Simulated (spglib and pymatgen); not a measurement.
# Y₂NiRu₃ in R-3m

Space group R-3m, hexagonal axes (No. 166); a = 5.2174 Å, b = 5.2174 Å, c = 13.0089 Å, α = 90.00°, β = 90.00°, γ = 120.00°

| atom | site | symmetry | x | y | z |
|---|---|---|---|---|---|
| Y | 6c | 3m | 0.0000 | 0.0000 | 0.1230 |
| Ni | 3b | -3m | 0.0000 | 0.0000 | 0.5000 |
| Ru | 9e | .2/m | 0.0000 | 0.5000 | 0.0000 |

The cell is strained by +3 % along [110]; perpendicular directions and fractional coordinates are kept.

Q: Which space group has the crystal after this change?

A: Monoclinic, point group 2/m (order 4, from 12), Pearson symbol mS12. Geometry alone; nothing is said of energy. Sites in one of the equivalent settings:

Space group C2/m (No. 12); a = 9.037 Å, b = 5.374 Å, c = 5.280 Å, α = 90.00°, β = 124.79°, γ = 90.00°

```json
[
 {"atom": "Y", "site": "4i", "symmetry": "m", "x": "0.1230", "y": "0.0000", "z": "0.3691"},
 {"atom": "Ni", "site": "2d", "symmetry": "2/m", "x": "0.0000", "y": "0.5000", "z": "0.5000"},
 {"atom": "Ru", "site": "4e", "symmetry": "-1", "x": "0.2500", "y": "0.2500", "z": "0.0000"},
 {"atom": "Ru", "site": "2b", "symmetry": "2/m", "x": "0.0000", "y": "0.5000", "z": "0.0000"}
]
```

The structure is the DFT-relaxed one (GGA, GGA+U or r2SCAN) of Materials Project entry mp-1216057. By spglib and pymatgen, symprec 0.01 Å.
